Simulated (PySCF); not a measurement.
Gas-phase reaction: 4 SH + 4 C2H5 ⇌ 4 CH3SH + C4H8 (isobutene)

Energies from PySCF (xtb for GFN2), thermal terms from the rigid-rotor harmonic-oscillator model, ideal gas at 1 bar. † marks an energy on the PBE0/def2-TZVP geometry and frequencies; other levels use their own. Open shells (unrestricted): SH (multiplicity 2), C2H5 (multiplicity 2); the rest are closed-shell singlets. GFN2 has no spin-polarisation term. Spin-orbit splitting is ignored; it lowers the true energy and changes the entropy of SH.

GFN2-xTB gives ΔH°(298 K) = -1280 kJ.

Question: What do PBE/def2-TZVP†, BLYP/def2-TZVP†, M06-2X/def2-TZVP† give?

Answer: PBE/def2-TZVP†: -1151 kJ; BLYP/def2-TZVP†: -1058 kJ; M06-2X/def2-TZVP†: -1161 kJ. For scale, ΔH°(298 K) is -1280 kJ at this level, -1172 kJ at ωB97M-V/def2-TZVP†, and runs from -1396 to -628 kJ over the 19 levels computed († marks an energy on the PBE0/def2-TZVP geometry).
